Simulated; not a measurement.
# Random alloy of the monoclinic HfO2-TiO2 line, x = 0.25 (96 atoms): relaxation and levels of theory

Which bonds does the relaxation leave, and how do the Kohn-Sham gap, forces and pressure change with k-mesh and functional?

Calculated with an electronic-structure code: Kohn-Sham DFT, PBE, PAW (set soft_2), plane waves; cutoff 420 eV, k-mesh 2×2×2, fermi-dirac smearing of 0.025 eV.

**The cell**

The cell holds 96 atoms: 24 Hf, 64 O and 8 Ti. Its edges and angles: a = 10.152 Å, b = 10.250 Å, c = 10.507 Å, α = 90.0°, β = 99.6°, γ = 90.0°. It derives from HfO2 (monoclinic HfO2-TiO2) and TiO2, repeated 2×2×2. Monoclinic HfO2-TiO2: 96 atoms, 8 of 32 Hf sites given to Ti at random, cell and internal coordinates interpolated linearly between the end members (Vegard's rule); not relaxed, displaced by a Gaussian of 0.02 Å. Lattice constants are starting values near those of PBE.

Cell and atoms were relaxed with PBE. The walk converged after 8 steps by the program's count, with a largest force component of 0.00747 eV/Å; it began at an r.m.s. force component of 0.71 eV/Å. The edges went from 10.152, 10.250, 10.507 to 10.192, 10.263, 10.649 Å, and the volume from 11.229 to 11.443 Å³ an atom (+1.9 %).

The input of the reference single point:

```yaml
crystal:
  lattice:
    - [10.19226, -0.01751, -0.00186]
    - [-0.01768, 10.26337, -0.02337]
    - [-1.76118, -0.0206, 10.50202]
  atoms:
    - { symbol: Hf, position: [0.14047, 0.01445, 0.1003] }
    - { symbol: Hf, position: [0.36351, 0.2697, 0.14695] }
    - { symbol: Hf, position: [0.36885, 0.47694, 0.40328] }
    - { symbol: Hf, position: [0.1397, 0.22668, 0.35724] }
    [... 90 atom lines left out ...]
    - { symbol: O, position: [0.77228, 0.62187, 0.76047] }
    - { symbol: O, position: [0.72063, 0.87115, 0.98124] }
kpoints:
  mp_grid: { grid: [2, 2, 2] }
hamiltonian:
  xc: pbe
scf:
  occupations: { method: fermi_dirac, width: 0.025 }
output:
  forces: true
  stress: true
  populations: true
  dos:
    method: { smearing: { sigma: 0.08 } }
    de: 0.05
    projected: { site_lists: { Hf: [Hf], O: [O], Ti: [Ti] } }
  eigenvalues: true
  write_density: true
  write_potential: true
  volumetric_format: npy
```

**Bonds after relaxation**

Bonds by pair of elements; cutoffs follow the first minimum of g(r), held within bounds set by covalent radii, and pairs that aren't listed don't count as bonded:

```
pair A-B  cutoff (Å)  bonds  mean length (Å)  spread (Å)  shortest (Å)  B about A  A about B
    O-Hf        2.82    168             2.16       0.086          2.02       2.62          7
    O-Ti        2.98     56             2.10       0.197          1.85      0.875          7
```

How many atoms have how many bonded neighbours:

```csv
element,mean,3,4,7
Hf,7,0,0,24
O,3.5,32,32,0
Ti,7,0,0,8
```

**Levels of theory**

Single points at the relaxed geometry:

| functional | k-mesh | Kohn-Sham gap (eV) | pressure (GPa) | r.m.s. force component (eV/Å) | SCF cycles | time |
| --- | --- | --- | --- | --- | --- | --- |
| PBE | 2×2×2 | 2.699 | 0.02 | 0.002 | 11 | 12 s |
| PBE | 3×3×3 | 2.699 | 0.02 | 0.002 | 11 | 18 s |
| PBE | 1×1×1 | 2.700 | 0.06 | 0.008 | 11 | 5 s |
| HSE06 | 1×1×1 | 4.253 | -6.12 | 0.118 | 27 | 55 s |
| r2SCAN | 2×2×2 | 3.045 | -5.48 | 0.046 | 11 | 14 s |
| PBEsol | 2×2×2 | 2.674 | -7.13 | 0.042 | 12 | 11 s |

The gap is that between the highest filled and lowest empty Kohn-Sham level on the run's k-points. Cutoffs: 420 eV for PBE, HSE06 and PBEsol; 500 eV for r2SCAN.

**Findings**

The Kohn-Sham gap is 2.70 eV with PBE on the 2×2×2 mesh and 2.70 eV on 3×3×3. On the 1×1×1 mesh HSE06 changes the gap by +1.55 eV against PBE. Carrying that shift over to the 3×3×3 mesh gives 2.70 + 1.55 = 4.25 eV, an estimate that takes the shift to be alike at all k-points. On the reference's mesh the gap changes with r2SCAN by +0.35 eV and PBEsol by -0.02 eV. Against the reference the pressure changes with r2SCAN by -5.5 GPa and PBEsol by -7.2 GPa; a negative change means a smaller volume than PBE would take. The denser mesh moves the energy by -0.0 meV/atom and the pressure by -0.00 GPa.

Limits: All single points share the geometry relaxed with PBE. One random arrangement of the atoms on their sites. Spin–orbit coupling is left out, which matters for the levels of the heavy elements. In some runs the program notes that the exchange threshold is loose for the stress and the SCF threshold is loose for the stress.

Wall times in the study that this comes from, which may hold more runs than are used here (Hf3TiO8, 96 atoms), all on 1 × NVIDIA H100 80GB HBM3 with 6 threads of AMD EPYC 7R13 (Zen 3), shared host:

| run | level | k-mesh | cutoff | wall time |
| --- | --- | --- | --- | --- |
| SCF | PBE | 2×2×2 | 420 eV | 8.3 s |
| cell relaxation | PBE | 2×2×2 | 420 eV | 41 s |
| SCF and DOS | PBE | 2×2×2 | 420 eV | 12 s |
| SCF and DOS | PBE | 3×3×3 | 420 eV | 18 s |
| SCF and DOS | PBE | 1×1×1 | 420 eV | 5 s |
| SCF and DOS | HSE06 | 1×1×1 | 420 eV | 55 s |
| SCF and DOS | r2SCAN | 2×2×2 | 500 eV | 14 s |
| SCF and DOS | PBEsol | 2×2×2 | 420 eV | 11 s |

[Logs are printed without paths, hosts, clocks, repeated set-up lines and the standing remarks that a program may print on its own settings, such as how far it seeks lower states.]

[Hosts, paths, dates, database ids (printed as entryN), source tags and the programs' standing remarks are cut or masked in the printed files.]
